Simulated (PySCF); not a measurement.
Homolysis of single bonds, series Al Br-NH2. Gas-phase values, no solvent. Strings in code marks are SMILES.

Computed with ωB97X-D3(BJ)/def2-TZVP // PBE0-D3(BJ)/def2-TZVP in PySCF 2.14.0. 

```
species                                   dipole moment (D)
----------------------------------------  -----------------
whole molecule (`[Br][Al]([Br])[Br]`)                  0.00
radical fragment (`[Br][Al][Br]`)                      1.40
whole molecule (`[NH2][Al]([Br])[Br]`)                  [?]
radical fragment (`[NH2]`)                              [?]
radical fragment (`[NH2][Al][Br]`)                     2.43
whole molecule (`[NH2][Al]([NH2])[Br]`)                2.61
radical fragment (`[NH2][Al][NH2]`)                    0.85
whole molecule (`[NH2][Al]([NH2])[NH2]`)               0.00
```

Question: Fill in the missing entries.

Answer: 
- whole molecule (`[NH2][Al]([Br])[Br]`), dipole moment (D): 2.28
- radical fragment (`[NH2]`), dipole moment (D): 1.97
